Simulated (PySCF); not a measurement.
Gas-phase reaction: AlF2OH + 2 O3 + 2 HF = Al(OH)3 + 4 FO

Energies from PySCF, thermal terms from the rigid-rotor harmonic-oscillator model, ideal gas at 1 bar. † marks an energy on the PBE0/def2-TZVP geometry and frequencies. MP2 and CCSD(T) freeze the core. Open shells (unrestricted): FO (multiplicity 2, electronic degeneracy 4); the rest are closed-shell singlets. Spin-orbit splitting is ignored; it lowers the true energy and changes the entropy of FO. B3LYP is the form with VWN-RPA correlation. AlF2OH, Al(OH)3: computed as isolated molecules; such fragments, hydroxides, amides, oligomers or adducts are transient or little studied in the gas. MP2 isn't extrapolated to the basis-set limit; its ΔH°(298 K) is 968.5 kJ in def2-SVP and 1023.7 kJ in def2-TZVPP. CCSD(T) isn't extrapolated to the basis-set limit; its ΔH°(298 K) is 771.4 kJ in def2-SVP and 807.3 kJ in def2-TZVPP. The harmonic model lacks anharmonicity and excited electronic states, which grow with temperature; levels with a mode under 35 cm⁻¹ are left out. Strong static correlation: O3. Warning, large T1 diagnostic: O3 (CCSD(T)/def2-TZVPP†).

ΔH° and ΔS° at 298 K: B3LYP/def2-TZVP† 725 kJ, 50 J/K; BLYP/def2-TZVP† 784 kJ, 50 J/K; CCSD(T)/def2-TZVPP† 807 kJ, 50 J/K; MP2/def2-TZVPP† 1024 kJ, 50 J/K; PBE0/def2-SVP† 697 kJ, 50 J/K; ωB97M-V/def2-TZVP† 719 kJ, 50 J/K.

### Question
With the heat capacities included, give log10 K (1 bar) at 800, 1000, 1400, 1800, 2000 K from B3LYP/def2-TZVP†, BLYP/def2-TZVP†, CCSD(T)/def2-TZVPP†, MP2/def2-TZVPP†, PBE0/def2-SVP†, ωB97M-V/def2-TZVP†.

### Answer
```csv
T (K),B3LYP/def2-TZVP†,BLYP/def2-TZVP†,CCSD(T)/def2-TZVPP†,MP2/def2-TZVPP†,PBE0/def2-SVP†,ωB97M-V/def2-TZVP†
800,-44.5,-48.4,-49.9,-64.0,-42.7,-44.1
1000,-35.0,-38.1,-39.3,-50.6,-33.5,-34.6
1400,-24.0,-26.2,-27.1,-35.2,-23.0,-23.8
1800,-17.9,-19.6,-20.3,-26.6,-17.1,-17.7
2000,-15.7,-17.3,-17.9,-23.5,-15.0,-15.6
```
